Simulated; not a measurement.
Checking a run of the unnamed code on La (P6_3/mmc, 4 atoms in the cell). The aim is a self-consistent single point with DFT, LDA (PW92), plane waves, PAW files made with PBE.

Input:

Input for the unnamed code:
```yaml
crystal:
  lattice:
    - [3.826680, 0.000000, 0.000000]
    - [-1.913340, 3.314003, 0.000000]
    - [0.000000, 0.000000, 12.137590]
  atoms:
    - { symbol: La, position: [0.000000, 0.000000, 0.000000] }
    - { symbol: La, position: [0.000000, 0.000000, 0.500000] }
    - { symbol: La, position: [0.333333, 0.666667, 0.250000] }
    - { symbol: La, position: [0.666667, 0.333333, 0.750000] }
basis:
  ecutwfc: 65.0
kpoints:
  mp_grid: { grid: [8, 8, 3] }
hamiltonian:
  xc: lda
  pseudopotentials: { paw: { folder: ./paw }, kind: paw }
scf:
  occupations: { method: cold, width: 0.1 }
output:
  forces: true
  eigenvalues: true
  stress: true
```

Output (repeated stretches shortened):

```
   [... lines left out ...]
WARN basis.ecutwfc = 65 eV is below the records' recommended cutoff, and the density's cutoff is lower with it unless basis.ecutrho_ratio is high enough to …
Pseudopotentials: kind: paw
Pseudopotential: La, paw, valence charge 11
Crystal: 4 atoms, lattice volume = 153.924 Å³
Basis set: ecut = 65 eV, 201 PW (Γ)
Bands: 27, of which v1, the nominal top of the filled ones, is band 22 counted from 1 (21 counted from 0)
Symmetry: 24 space group operations
Space group: P63/mmc (ITA 194), of the structure as read, at distance tolerance 5.4e-5 Å
k-points: 20 of 192
PAW frozen core: La, regenerated for the run's functional, and the local potential with it
Initial density: superposition of atomic densities (chi_scale 0.1, normalization cell)
Initial wavefunctions: pseudopotential atomic-orbital guess
Eigensolver: davidson
Functional: x = slater, c = lda
SCF iter   1: F=—  HF=-24254.164743 eV  |F-HF|=—  |Δ(HF+E_count)|=         —  Δρ=9.19e-2  dr2=1.25e1  ethr=3.10e-3  ⟨swp⟩=4.6  Hψ=2596  notcnv=0
all-band conjugate gradients solve this SCF's bands
preconditioner: auto → Kerker (q_TF=auto, 2.214 Å⁻¹)
SCF iter   2: F=—  HF=-24250.163745 eV  |F-HF|=—  |Δ(HF+E_count)|=    4.00e0  S|Δr|=    0.00e0  Δρ=5.45e-2  dr2=4.94e0  ethr=3.10e-3  ⟨swp⟩=2.0  Hψ=1230  notcnv=0  defer=10
   [... lines left out ...]
SCF iter   5: F=—  HF=-24247.398861 eV  |F-HF|=—  |Δ(HF+E_count)|=   6.10e-5  S|Δr|=    0.00e0  Δρ=1.59e-4  dr2=4.47e-5  ethr=2.88e-6  ⟨swp⟩=1.1  Hψ=531  notcnv=0  defer=10
SCF iter   6: F=—  HF=-24247.398856 eV  |F-HF|=—  |Δ(HF+E_count)|=   4.58e-6  S|Δr|=    0.00e0  Δρ=2.19e-5  dr2=7.15e-7  ethr=1.02e-7  ⟨swp⟩=1.6  Hψ=621  notcnv=0  defer=10
SCF iter   7: F=-24247.398856 eV  HF=-24247.398856 eV  |F-HF|=2.12e-9  |Δ(HF+E_count)|=   2.20e-7  S|Δr|=    0.00e0  Δρ=4.04e-6  dr2=2.81e-8  ethr=2.27e-10  ⟨swp⟩=6.0  Hψ=1840  notcnv=0
SCF 1 converged in 7 iterations: F = -24247.398856 eV  dr2 = 2.81e-8
Stability not checked (fill_not_monotonic)
Free energy (F): -24247.398856 eV
Internal energy: -24247.399327 eV  (E = F + TS)
E sigma→0 (E₀):  -24247.399013 eV
Entropy (-TS):   0.000470 eV (0.118 meV/atom)
Fermi energy:    11.506132 eV
--- Forces (eV/Å), atoms counted from 1 ---
  atom   1  La    -0.00000000    -0.00000000     0.00000000
   [... zero for the other atoms too ...]
--- Stress (GPa, compression-positive) ---
       -2.135772      -0.000000       0.000000
        0.000000      -2.135772       0.000000
        0.000000       0.000000       2.898238
  P = ⅓ Tr σ = -0.4578 GPa (-4.578 kbar)
  The stress holds the Pulay correction. Without it, at fixed plane waves, as pw.x and ABINIT print it: P = -112.2705 GPa
```

Task: Is anything amiss in this input, and did it matter?

Result: The run is not sound. The fault is a basis or grid far too coarse for these potentials. The error of an incomplete plane-wave basis or grid does not cancel at such settings. To fix it, restore the cutoff that the potentials need and check convergence. The run converged in 7 iterations without an error; against the sound input the free energy goes up by 14.4 eV/atom and the pressure goes from -4.17 to -0.46 GPa. At a fixed set of plane waves, without the program's Pulay estimate, the pressure is -112.27 GPa against -4.18 GPa.

The sound input it was made from differs as follows (other fixes are possible):
```diff
-  ecutwfc: 65.0
+  ecutwfc: 30.9 Ry
-  occupations: { method: cold, width: 0.1 }
+  occupations: { method: cold, width: 0.0073 Ry }
```

With that input, the run converged in 7 iterations: free energy E − TS (on the zero of these files) -24304.9126 eV; Fermi level (on the code's own zero) 10.30 eV; pressure -4.17 GPa (DFT, LDA (PW92), plane waves, PAW files made with PBE).

On the sound input: the starting cell comes from a database of computed structures (which also holds hypothetical and non-ambient phases and stackings), without a prior relaxation at this level. Its lattice was rescaled by a random factor within 2.5 % of one. With a pressure of about -4 GPa the cell is away from its equilibrium volume at this level. The unnamed code's pressure includes its estimate of the finite-basis (Pulay) stress.
